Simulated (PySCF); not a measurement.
Vertical excitations of a molecule GeH8N2Si from TDA-PBE/def2-SVPD in PySCF, as energy in eV (oscillator strength): 5.42 (0.021), 5.70 (0.003), 5.71 (0.044), 5.90 (0.014), 5.99 (0.018), 6.23 (0.054), 6.41 (0.015), 6.70 (0.001), 6.77 (0.043), 6.98 (0.019). Lowest triplet (TDA): 5.17 eV. Geometry: r2SCAN-D4/def2-SVP. Other conformers were not sampled.

Problem. Which structure fits?
A) N[SiH2][NH][GeH3]
B) N[SiH2][GeH2][NH2]
C) [NH2][GeH]([NH2])[SiH3]
D) N[SiH](N)[GeH3]

Solution. A, N[SiH2][NH][GeH3]
